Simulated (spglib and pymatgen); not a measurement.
Space group Immm (No. 71); a = 4.3068 Å, b = 9.6984 Å, c = 12.4516 Å, α = 90.00°, β = 90.00°, γ = 90.00°

```csv
atom,site,symmetry,x,y,z
Yb,2c,mmm,0.0000,0.0000,0.5000
Yb,4i,mm2,0.0000,0.0000,0.2017
Ga,8l,m..,0.0000,0.2800,0.3639
Ga,8l,m..,0.0000,0.3658,0.1559
Ga,2b,mmm,0.5000,0.0000,0.0000
Pd,4g,m2m,0.0000,0.1793,0.0000
```

In the conventional cell, repeated periodically, the Ga atom at (0.5000, 0.0000, 0.0000) of the first cell is replaced by Sc; no atom relaxes.

Problem. Which space group has the crystal after this change?

Solution. Orthorhombic, point group mmm (order 8, from 8), Pearson symbol oP28. Geometry alone; nothing is said of energy. Sites in one of the equivalent settings:

Space group Pmmm (No. 47); a = 4.3068 Å, b = 9.6984 Å, c = 12.4516 Å, α = β = γ = 90.00°

| atom | site | symmetry | x | y | z |
|---|---|---|---|---|---|
| Yb | 1f | mmm | 0.5000 | 0.5000 | 0.0000 |
| Yb | 2t | mm2 | 0.5000 | 0.5000 | 0.2983 |
| Ga | 4v | m.. | 0.5000 | 0.2200 | 0.1361 |
| Ga | 4u | m.. | 0.0000 | 0.3658 | 0.1559 |
| Sc | 1b | mmm | 0.5000 | 0.0000 | 0.0000 |
| Pd | 2m | m2m | 0.0000 | 0.1793 | 0.0000 |
| Yb | 1c | mmm | 0.0000 | 0.0000 | 0.5000 |
| Yb | 2q | mm2 | 0.0000 | 0.0000 | 0.2017 |
| Ga | 4u | m.. | 0.0000 | 0.2800 | 0.3639 |
| Ga | 4v | m.. | 0.5000 | 0.1342 | 0.3441 |
| Ga | 1g | mmm | 0.0000 | 0.5000 | 0.5000 |
| Pd | 2p | m2m | 0.5000 | 0.3207 | 0.5000 |

The structure is the DFT-relaxed one (GGA, GGA+U or r2SCAN) of Materials Project entry mp-1104297. Worked out with spglib and pymatgen to 0.01 Å.
